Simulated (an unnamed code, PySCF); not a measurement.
C₂H₉Cl₂NSi₂ (SMILES N[SiH2]CC[SiH](Cl)Cl), singlet, geometry from GFN2-xTB, with bond 13-6 at 2.4 times its length. Base run: PySCF with CASSCF(2,3)/STO-3G.

PySCF was given this input:
```python
from pyscf import gto, scf, mcscf
import numpy

mol = gto.M(
    atom='''
Si    1.707258    0.219190    0.301785
Cl    1.544952    2.143418   -0.296791
Cl    2.135845   -0.925528   -1.306885
C     0.055854   -0.344557    1.064350
C    -1.127951   -0.226851    0.099396
Si   -2.755475   -0.789228    0.901371
N    -3.940102   -0.737106   -0.346316
H     2.825217    0.132027    1.232829
H     0.140494   -1.380373    1.396812
H    -0.153482    0.244309    1.959038
H    -0.930960   -0.826827   -0.789796
H    -1.212960    0.807864   -0.237731
H    -2.603401   -4.147569    1.925307
H    -3.012405    0.067136    2.074462
H    -4.874355   -1.049892   -0.141110
H    -3.974651    0.058897   -0.962487
''',
    basis='sto-3g',
    charge=0,
    spin=0,
    verbose=4,
)

mf = scf.RHF(mol)
mf.kernel()
mc = mcscf.CASSCF(mf, 3, 2)
mc.fix_spin_(ss=0.0)
mc.kernel()
occ = numpy.linalg.eigvalsh(mc.fcisolver.make_rdm1(mc.ci, mc.ncas, mc.nelecas))[::-1]
ss = mc.fcisolver.spin_square(mc.ci, mc.ncas, mc.nelecas)[0]
print('natural occupations', occ.round(4), ' <S^2>', round(ss, 4))
```

Programs used: unnamed code, PySCF; a row that names a program was run with it.

The base run was repeated with changes; each row names its change, and settings that it needs were set with it.

```
change                                                ΔE vs base (kcal/mol)  natural occupations  <S^2> of the state
----------------------------------------------------  ---------------------  -------------------  ------------------
base                                                                  0.000       1.14 0.86 0.00                0.00
correction = SC-NEVPT2                                               -140.4       1.14 0.86 0.00                0.00
active space = 2 electrons, 2 orbitals                                0.000            1.14 0.86                0.00
orbitals = fixed (CASCI)                                               3.72       1.15 0.85 0.00                0.00
code = unnamed                                                         0.017                    -                   -
fix_spin_ = off                                                       0.000       1.14 0.86 0.00                0.00
solver = newton                                                       0.000       1.14 0.86 0.00                0.00
conv_tol = 1e-5                                                       0.000       1.14 0.86 0.00                0.00
start = MP2 natural orbitals                                          0.000       1.14 0.86 0.00                0.00
code = unnamed; correction = SC-NEVPT2, all electrons                 -140.6                    -                   -
state_average = 2 states                                               4.50                    -                   -
```

Active orbitals are taken around the Fermi level unless the row says otherwise; CASSCF can end in different local minima, and two programs can end on different orbitals. State-averaged rows give the lowest state.

The unnamed code warned in this series: the state or the total is in doubt.
